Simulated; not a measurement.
Worked example: self-consistent single point of Sn (I4_1/amd, 2 atoms in the cell) in the unnamed code

Level of theory: PBE, PAW files (plane waves; the unnamed code).

Input:

Input for the unnamed code:
```yaml
# Sn
crystal:
  lattice:
    - [-2.92374500, 2.92374500, 1.59477000]
    - [2.92374500, -2.92374500, 1.59477000]
    - [2.92374500, 2.92374500, -1.59477000]
  atoms:
    - { symbol: Sn, position_ang: [2.92374500, 0.00000000, 0.79738500] }
    - { symbol: Sn, position_ang: [0.00000000, 0.00000000, 0.00000000] }
basis:
  ecutwfc: 420.0 eV
kpoints:
  mp_grid: { grid: [12, 12, 12] }
hamiltonian:
  xc: pbe
  pseudopotentials: { paw: { folder: ./paw }, kind: paw }
scf:
  occupations: { method: gaussian, width: 0.1 eV }
output:
  forces: true
  eigenvalues: true
  stress: true
```

Output, abridged:

```
WARN dft: RAYON_NUM_THREADS=1 ignored (pool sized by the plan → 1); use --threads N
Pseudopotentials: kind: paw
Pseudopotential: Sn, paw, valence charge 14
Crystal: 2 atoms, lattice volume = 54.530 Å³
Basis set: ecut = 420 eV, 1109 PW (Γ), exchange–correlation on 60×60×60 points (8 copies of the dense FFT grid, shifted against one another)
Bands: 18, of which v1, the nominal top of the filled ones, is band 14 counted from 1 (13 counted from 0)
Symmetry: 16 space group operations
Space group: I41/amd (ITA 141), of the structure as read, at distance tolerance 3.8e-5 Å
k-points: 163 of 1728
Initial density: superposition of atomic densities (chi_scale 0.1, normalization cell)
Initial wavefunctions: pseudopotential atomic-orbital guess
Eigensolver: davidson
Functional: x = pbe(κ = 0.804, μ = 0.2195149727645171), c = pbe(β = 0.06672455060314922)
SCF iter   1: F=—  HF=-12048.495238 eV  |F-HF|=—  |Δ(HF+E_count)|=         —  Δρ=1.39e-2  dr2=9.47e-2  ethr=3.10e-3  ⟨swp⟩=6.0  Hψ=15342  notcnv=0
all-band conjugate gradients solve this SCF's bands
preconditioner: auto → Kerker (q_TF=auto, 2.441 Å⁻¹)
SCF iter   2: F=—  HF=-12048.485558 eV  |F-HF|=—  |Δ(HF+E_count)|=   9.68e-3  Δρ=9.15e-3  dr2=3.88e-2  ethr=3.38e-4  ⟨swp⟩=1.2  Hψ=4303  notcnv=0  defer=1
SCF iter   3: F=—  HF=-12048.485536 eV  |F-HF|=—  |Δ(HF+E_count)|=   2.15e-5  Δρ=1.24e-3  dr2=5.89e-4  ethr=1.38e-4  ⟨swp⟩=2.1  Hψ=5213  notcnv=0  defer=1
SCF iter   4: F=—  HF=-12048.485720 eV  |F-HF|=—  |Δ(HF+E_count)|=   1.84e-4  Δρ=1.98e-4  dr2=1.47e-5  ethr=2.10e-6  ⟨swp⟩=2.0  Hψ=4700  notcnv=0  defer=1
SCF iter   5: F=—  HF=-12048.485739 eV  |F-HF|=—  |Δ(HF+E_count)|=   1.90e-5  Δρ=8.70e-5  dr2=4.65e-6  ethr=5.26e-8  ⟨swp⟩=2.0  Hψ=5199  notcnv=0  defer=1
SCF iter   6: F=—  HF=-12048.485737 eV  |F-HF|=—  |Δ(HF+E_count)|=   2.67e-6  Δρ=2.24e-5  dr2=4.57e-7  ethr=1.66e-8  ⟨swp⟩=2.0  Hψ=5094  notcnv=0  defer=2
SCF iter   7: F=-12048.485737 eV  HF=-12048.485737 eV  |F-HF|=8.80e-10  |Δ(HF+E_count)|=   9.44e-8  Δρ=3.85e-6  dr2=1.10e-8  ethr=3.57e-10  ⟨swp⟩=6.5  Hψ=13933  notcnv=0
SCF 1 converged in 7 iterations: F = -12048.485737 eV  dr2 = 1.10e-8
SCF converged after 7 iterations
Free energy (F): -12048.485737 eV
Harris-Foulkes:  -12048.485737 eV  (|F-HF|=8.80e-10)
Internal energy: -12048.480808 eV  (E = F + TS)
E sigma→0 (E₀):  -12048.483272 eV
Entropy (-TS):   -0.004929 eV (-2.465 meV/atom)
Fermi energy:    10.734198 eV
--- Per-component energies (eV) ---
  E_band       = -164.048538
  E_kinetic    = 335.104583
  E_local      = -2024.115790  (includes V_loc(G=0)·N_el)
  E_nonlocal   = 289.798931
  E_hartree    = 1020.988079
  E_xc         = -251.536973
  E_vxc        = -160.242351  (∫ρ·V_xc dr)
  E_paw        = -8738.482346  (= ΣΔE_a)
  E_vpaw       = -646.566863  (= ΣTr[D̂ρ^β])
  E_aug_tail   = 0.000592  (compensation charges beyond the density's cutoff)
  E_ewald      = -2680.237883
  E_smearing   = -0.004929  (= −TS)
  E_closure    = -0.000000  (closes the sum)
  Σ components = -12048.485737   (vs F -12048.485737, Δ=0.00e0)
--- Forces (eV/Å), atoms counted from 1 ---
  atom   1  Sn     0.00000000     0.00000000     0.00000000
  atom   2  Sn     0.00000000    -0.00000000     0.00000000
  max |Σ_I F_I| component: 1.39e-17 eV/Å
--- Stress (GPa, compression-positive) ---
        2.239077       0.000000      -0.000000
        0.000000       2.239077       0.000000
       -0.000000       0.000000       1.895406
  P = ⅓ Tr σ = 2.1245 GPa (21.245 kbar)
  The stress holds the Pulay correction. Without it, at fixed plane waves, as pw.x and ABINIT print it: P = 2.1142 GPa
--- Band table (eV; the first three rows and the last of 163) ---
  k-point 0: bands = ["-10.9184", "-10.8329", "-10.7942", "-10.7786", "-10.6341", "-10.6341", "-10.6233", "-10.6233", "-10.5374", "-10.4282", "-0.3628", "7.1024", "8.7750", "8.7750", "13.7195", "16.9524", "16.9524", "17.5320"]
  k-point 1: bands = ["-10.9127", "-10.8340", "-10.7895", "-10.7823", "-10.6369", "-10.6308", "-10.6217", "-10.6212", "-10.5408", "-10.4341", "-0.3004", "6.5600", "8.8492", "9.1968", "14.0114", "16.3401", "16.5940", "17.5427"]
  k-point 2: bands = ["-10.8960", "-10.8366", "-10.7923", "-10.7754", "-10.6454", "-10.6225", "-10.6178", "-10.6149", "-10.5506", "-10.4506", "-0.1132", "5.5757", "9.0709", "9.8530", "14.8525", "15.3088", "15.7839", "17.3258"]
  k-point 162: bands = ["-10.8462", "-10.8462", "-10.6545", "-10.6545", "-10.6458", "-10.6458", "-10.6313", "-10.6313", "-10.6188", "-10.6188", "3.2048", "3.2048", "5.9551", "5.9551", "15.7368", "15.7368", "20.1037", "20.1037"]
```

The run converged in 7 iterations.

The starting cell has typed, rounded lattice constants, without a prior relaxation at this level. Its lattice was rescaled by up to half a per cent. The unnamed code's pressure includes its estimate of the finite-basis (Pulay) stress.
